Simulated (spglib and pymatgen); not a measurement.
This cell was written in a non-standard basis with a shifted origin.

```yaml
crystal:
  lattice:
    - [5.64544, 11.29088, 5.64544]
    - [5.64544, 5.64544, 11.29088]
    - [5.64544, 0.00000, 5.64544]
  atoms:
    - { symbol: Cl, position: [0.87021, 0.31694, 0.92397] }
    - { symbol: Cl, position: [0.40529, 0.24678, 0.45905] }
    - { symbol: Cl, position: [0.40529, 0.24678, 0.99413] }
    - { symbol: Cl, position: [0.87021, 0.31694, 0.38889] }
    - { symbol: Cl, position: [0.87021, 0.78186, 0.45905] }
    - { symbol: Cl, position: [0.40529, 0.78186, 0.92397] }
    - { symbol: Cs, position: [0.88775, 0.78186, 0.94151] }
    - { symbol: Cs, position: [0.38775, 0.78186, 0.44151] }
    - { symbol: K, position: [0.13775, 0.78186, 0.19151] }
    - { symbol: Tl, position: [0.63775, 0.78186, 0.69151] }
```

Find the space group, the conventional cell and the occupied Wyckoff positions.

Cubic, point group m-3m, Pearson symbol cF40; the primitive cell holds 10 atoms. Sites, in one of the equivalent choices of origin:

Space group Fm-3m (No. 225); a = 11.2909 Å, b = 11.2909 Å, c = 11.2909 Å, α = 90.00°, β = 90.00°, γ = 90.00°

| atom | site | symmetry | x | y | z |
|---|---|---|---|---|---|
| K | 4b | m-3m | 0.5000 | 0.5000 | 0.5000 |
| Cs | 8c | -43m | 0.2500 | 0.2500 | 0.2500 |
| Tl | 4a | m-3m | 0.0000 | 0.0000 | 0.0000 |
| Cl | 24e | 4m.m | 0.0000 | 0.0000 | 0.2325 |

Structure: Materials Project mp-1113029, relaxed with DFT. Worked out with spglib and pymatgen to 0.01 Å.
